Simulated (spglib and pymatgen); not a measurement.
The cell below is in an arbitrary setting: basis, origin, orientation and order of atoms are not standard.

```xyz
12
Lattice="-7.0629 2.7917 -7.0135 -0.7415 -1.1829 6.4073 15.3191 0.7742 1.9159" Properties=species:S:1:pos:R:3 pbc="T T T"
Al     4.5473     1.8001     0.5389
Al    -4.5755     1.9117    -3.8520
Al     7.4993     2.0100     0.5637
Al    -1.5351     1.2670     1.0588
Al     4.9966     2.5169    -3.3438
Al    -4.8677     1.4457    -1.3274
Al     7.8701     2.6014    -2.6400
Al     1.2147     1.9787    -1.8473
Gd     1.4374     1.4172     1.4306
Gd    -1.7578     1.8285    -2.2191
Ni     3.4862     2.0935    -1.5632
Ni    -3.8067     1.1522     0.7747
```

Question: Reduce this cell to its standard setting and name the space group.

Answer: Orthorhombic, point group mmm, Pearson symbol oS24; the primitive cell holds 12 atoms. Sites, in one of the equivalent choices of origin:

Space group Cmcm (No. 63); a = 4.0637 Å, b = 15.4578 Å, c = 6.5576 Å, α = β = γ = 90.00°

```tsv
atom	site	symmetry	x	y	z
Gd	4c	m2m	0.0000	0.1164	0.7500
Al	4b	2/m..	0.0000	0.5000	0.0000
Al	4c	m2m	0.0000	0.0776	0.2500
Al	8f	m..	0.0000	0.6901	0.0530
Ni	4c	m2m	0.0000	0.2259	0.2500
```

The structure is the DFT-relaxed one (GGA, GGA+U or r2SCAN) of Materials Project entry mp-1095605. By spglib and pymatgen, symprec 0.01 Å.
